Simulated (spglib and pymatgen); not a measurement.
Total pair distribution g(r) of the ideal crystal, all pairs weighted alike, broadened by a Gaussian of σ = 0.08 Å:

| r (Å) | g(r) |
|---|---|
| 2.0 | 0.00 |
| 2.1 | 0.08 |
| 2.2 | 0.71 |
| 2.3 | 2.30 |
| 2.4 | 2.74 |
| 2.5 | 1.27 |
| 2.6 | 0.42 |
| 2.7 | 0.06 |
| 2.8 | 0.19 |
| 2.9 | 0.83 |
| 3.0 | 1.80 |
| 3.1 | 3.95 |
| 3.2 | 3.31 |
| 3.3 | 1.27 |
| 3.4 | 0.61 |
| 3.5 | 0.29 |
| 3.6 | 0.17 |
| 3.7 | 0.46 |
| 3.8 | 0.40 |
| 3.9 | 0.43 |
| 4.0 | 1.12 |
| 4.1 | 1.80 |
| 4.2 | 1.96 |
| 4.3 | 0.85 |
| 4.4 | 0.13 |
| 4.5 | 0.01 |
| 4.6 | 0.21 |
| 4.7 | 1.24 |
| 4.8 | 2.00 |
| 4.9 | 1.02 |
| 5.0 | 0.25 |
| 5.1 | 0.62 |
| 5.2 | 1.42 |
| 5.3 | 1.48 |
| 5.4 | 1.47 |
| 5.5 | 0.90 |
| 5.6 | 0.49 |
| 5.7 | 1.14 |
| 5.8 | 1.63 |
| 5.9 | 1.62 |
| 6.0 | 0.92 |

Which structure gives this pair distribution?
(A) EuCoGe3, I4mm (No. 107), a = b = 4.2886 Å, c = 9.8585 Å, α = β = γ = 90.00°
(B) Ce(CoGe)2, I4/mmm (No. 139), a = b = 4.1437 Å, c = 9.6250 Å, α = β = γ = 90.00°
(C) Dy(CoGe)2, I4/mmm (No. 139), a = b = 3.9188 Å, c = 10.0487 Å, α = β = γ = 90.00°
(D) CeCoGe2, Cmcm (No. 63), a = 4.1680 Å, b = 16.6080 Å, c = 4.1564 Å, α = β = γ = 90.00°

D, CeCoGe2, Cmcm (No. 63), a = 4.1680 Å, b = 16.6080 Å, c = 4.1564 Å, α = β = γ = 90.00°

Other candidates: Dy(CoGe)2, DFT-relaxed, Materials Project mp-19771; Ce(CoGe)2, DFT-relaxed, Materials Project mp-20933; EuCoGe3, DFT-relaxed, Materials Project mp-10690.

Structure: Materials Project mp-1079178, relaxed with DFT. Analysis: spglib and pymatgen, 0.01 Å.
